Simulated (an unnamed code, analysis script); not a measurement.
# Collinear and non-collinear states of ZrMnP, part 3 of 3

Wanted: the lowest arrangement of moments that fits this cell of ZrMnP.

unnamed code; PBEsol, PAW set soft_1 (files made for PBE).

So far, largest spin moment in the atom's sphere (μB): step 2 (the collinear state) 1.98; step 4 (start: ferro) 1.98; step 5 (start: tetrahedral) 1.96; step 6 (start: 90 degrees in a plane) 1.96; step 7 (start: random 1) 1.98.

## Step 8: Start: collinear +-+-

Level of this step: unnamed-code DFT on spinors from a typed pattern of moment directions; PBEsol, PAW set soft_1; PAW set soft_1 (unnamed code).

File input.yaml:

```yaml
crystal:
  lattice:
    - [0.0, -3.63143121, 0.0]
    - [-6.4484385102, 0.0, 0.0]
    - [0.0, 0.0, -7.5877317903]
  atoms:
    - { symbol: Zr, position: [0.75, 0.96700388, 0.67611411] }
    - { symbol: Zr, position: [0.75, 0.46700388, 0.82388589] }
    - { symbol: Zr, position: [0.25, 0.53299612, 0.17611411] }
    - { symbol: Zr, position: [0.25, 0.03299612, 0.32388589] }
    - { symbol: Mn, position: [0.25, 0.13478916, 0.94009855], spin: 1.98, spin_axis: [0.0, 0.0, 1.0] }
    - { symbol: Mn, position: [0.75, 0.36521084, 0.44009855], spin: 1.98, spin_axis: [0.0, 0.0, -1.0] }
    - { symbol: Mn, position: [0.25, 0.63478916, 0.55990145], spin: 1.98, spin_axis: [0.0, 0.0, 1.0] }
    - { symbol: Mn, position: [0.75, 0.86521084, 0.05990145], spin: 1.98, spin_axis: [0.0, 0.0, -1.0] }
    - { symbol: P, position: [0.75, 0.23485368, 0.12774784] }
    - { symbol: P, position: [0.75, 0.73485369, 0.37225216] }
    - { symbol: P, position: [0.25, 0.76514632, 0.87225216] }
    - { symbol: P, position: [0.25, 0.26514632, 0.62774784] }
kpoints:
  mp_grid: { grid: [11, 6, 5] }
hamiltonian:
  xc: pbesol
  pseudopotentials: { kind: paw, paw: { folder: soft_1 }, xc_functional: pbe }
scf:
  occupations: { method: fermi_dirac, width: 0.05 }
  max_iter: 120
  convergence: { dr2_threshold: 1.0e-08 }
  lower_state_search: "off"
basis:
  ecutwfc: 420.0
magnetization:
  noncollinear: true
```

Launch:

```
> dft run input.yaml --threads 2 --pin off --max-ram 5632MiB --backend cpu --events-out ev --progress --plain --runs-dir out
```

Numbers of over 12 decimals in the logs are rounded to 6 here.

The log of the run:

```text
[...]
Crystal: 12 atoms, lattice volume = 177.682 Å³
Basis set: ecut = 420 eV, 3473 PW (Γ)
Bands: 154, of which v1, the nominal top of the filled ones, is band 128 counted from 1 (127 counted from 0)
Symmetry: 8 space group operations + 8 with time reversal
[...]
k-points: 72 of 330
[...]
Starting moments: Σ|m| = 7.92 μB on 4 of 12 sites
[...]
site 9: m = (+0.0000, +0.0000, +0.0037) μB, |m| = 0.0037 μB  (R = 0.99 Å)
  site 10: m = (+0.0000, +0.0000, -0.0037) μB, |m| = 0.0037 μB  (R = 0.99 Å)
  site 11: m = (+0.0000, +0.0000, -0.0037) μB, |m| = 0.0037 μB  (R = 0.99 Å)
Free energy (F): -34962.581013 eV
[...]
Internal energy: -34962.468553 eV  (E = F + TS)
E sigma→0 (E₀):  -34962.524783 eV
Entropy (-TS):   -0.112460 eV (-9.372 meV/atom)
Fermi energy:    15.958130 eV
[...]
[key lines of the parts left out:]
SCF converged after 17 iterations
Magnetization: |M| = 0.0000 μB,  M = (+0.0000, +0.0000, -0.0000) μB
```

Wall time 7.3 min (2 threads of Arm Neoverse V1, shared host); peak memory 3 GiB; 15 min of CPU time.

It ends antiferromagnetic; the largest site carries 1.81 μB.

For the largest spin moment in the atom's sphere, step 5 gave 1.96 μB; this run, with other starting moments and pattern collinear +-+-, gives 1.81 μB (-8 %).

## Step 9: Start: random 2

input.yaml, the sections that differ from step 8:

```yaml
crystal:
  lattice:
    - [0.0, -3.63143121, 0.0]
    - [-6.4484385102, 0.0, 0.0]
    - [0.0, 0.0, -7.5877317903]
  atoms:
    - { symbol: Zr, position: [0.75, 0.96700388, 0.67611411] }
    - { symbol: Zr, position: [0.75, 0.46700388, 0.82388589] }
    - { symbol: Zr, position: [0.25, 0.53299612, 0.17611411] }
    - { symbol: Zr, position: [0.25, 0.03299612, 0.32388589] }
    - { symbol: Mn, position: [0.25, 0.13478916, 0.94009855], spin: 1.98, spin_axis: [-0.349697, -0.432907, -0.830845] }
    - { symbol: Mn, position: [0.75, 0.36521084, 0.44009855], spin: 1.98, spin_axis: [0.539316, 0.237115, -0.808031] }
    - { symbol: Mn, position: [0.25, 0.63478916, 0.55990145], spin: 1.98, spin_axis: [-0.388316, 0.468747, -0.793402] }
    - { symbol: Mn, position: [0.75, 0.86521084, 0.05990145], spin: 1.98, spin_axis: [0.730176, 0.191857, -0.65577] }
    - { symbol: P, position: [0.75, 0.23485368, 0.12774784] }
    - { symbol: P, position: [0.75, 0.73485369, 0.37225216] }
    - { symbol: P, position: [0.25, 0.76514632, 0.87225216] }
    - { symbol: P, position: [0.25, 0.26514632, 0.62774784] }
# kpoints, hamiltonian, scf, basis, magnetization: as in step 8
```

The log of the run:

```text
[...]
Crystal: 12 atoms, lattice volume = 177.682 Å³
Basis set: ecut = 420 eV, 3473 PW (Γ)
Bands: 154, of which v1, the nominal top of the filled ones, is band 128 counted from 1 (127 counted from 0)
Symmetry: 2 space group operations
[...]
k-points: 180 of 330
[...]
Starting moments: Σ|m| = 7.92 μB on 4 of 12 sites
[...]
site 9: m = (-0.0028, -0.0024, +0.0169) μB, |m| = 0.0173 μB  (R = 0.99 Å)
  site 10: m = (-0.0028, -0.0024, +0.0169) μB, |m| = 0.0173 μB  (R = 0.99 Å)
  site 11: m = (-0.0028, -0.0024, +0.0169) μB, |m| = 0.0173 μB  (R = 0.99 Å)
Free energy (F): -34963.237592 eV
[...]
Internal energy: -34963.203166 eV  (E = F + TS)
E sigma→0 (E₀):  -34963.220379 eV
Entropy (-TS):   -0.034426 eV (-2.869 meV/atom)
Fermi energy:    15.948116 eV
[...]
[key lines of the parts left out:]
SCF converged after 27 iterations
Magnetization: |M| = 7.8691 μB,  M = (+1.2631, +1.0763, -7.6921) μB
```

It took 30 min on 2 threads; peak memory 4.8 GiB; 60 min of CPU time.

It ends ferromagnetic; the largest site carries 1.98 μB.

## Step 10: Side runs that gave no result

| changed | outcome |
| --- | --- |
| crystal | cut off at the time limit |

## Step 11: Ranking

The last two columns average e·e over the pairs of the two nearest shells of magnetic atoms: 1 is parallel, −1 opposed.

The states reached:

| start | final state | energy (meV/magnetic atom) | net moment (μB/cell) | mean moment (μB) | least moment (μB) | typed angles to the first (deg) | final angles to the first (deg) | triple product of the first three | mean cosine, nearest magnetic neighbours | second shell |
| --- | --- | --- | --- | --- | --- | --- | --- | --- | --- | --- |
| ferro | ferromagnetic | 0 | 7.869 | 1.983 | 1.983 | 0 0 0 | 0 0 0 | 0 | 1 | 1 |
| tetrahedral | antiferromagnetic | 31.97 | 0 | 1.961 | 1.961 | 109 109 109 | 180 180 0 | 0 | 1 | 1 |
| 90 degrees in a plane | antiferromagnetic | 31.97 | 0 | 1.961 | 1.961 | 90 180 90 | 180 180 0 | 0 | 1 | 1 |
| random 1 | ferromagnetic | 0 | 7.869 | 1.983 | 1.983 | 74 65 145 | 0 0 0 | 0 | 1 | 1 |
| collinear +-+- | antiferromagnetic | 164.1 | 0 | 1.81 | 1.81 | 180 0 180 | 180 0 180 | 0 | -1 | 1 |
| random 2 | ferromagnetic | 0 | 7.869 | 1.983 | 1.983 | 68 54 78 | 0 0 0 | 0 | 1 | 1 |

## Step 12: Results

| Item | Value |
| --- | --- |
| lowest state found | ferromagnetic |
| mean cosine between nearest magnetic neighbours there | 1.0 |
| net moment of the lowest state | 7.87 μB a cell |
| mean moment in the lowest state | 1.98 μB |

**Reading.** The lowest state found is ferromagnetic, reached from the start «ferro», 32.0 meV a magnetic atom under the next one (antiferromagnetic). 3 of the 6 converged starts end within 0.1 meV of the lowest. 4 starts left the typed angles, so their energies belong to the state reached. Without spin–orbit coupling only the angles between moments count. Only the listed patterns were tried. The 6 spinor runs took 2 h of wall time, added up. Energies are free energies at a smearing of 0.05 eV, and with partly filled levels differences shift, at times strongly, as the smearing goes to zero. In doubt: the program's search for lower states was switched off, so a lower magnetic state than those reached may exist.

[Logs and program files are shortened in this print: banners, set-up blocks, solver, clock and traceback lines can be left out without a mark of their own.]

[Logs are printed without paths, hosts, clocks, repeated set-up lines and the standing remarks that a program may print on its own settings, such as how far it seeks lower states.]

[Hosts, paths, dates, database ids (printed as entryN), source tags and the programs' standing remarks are cut or masked in the printed files.]
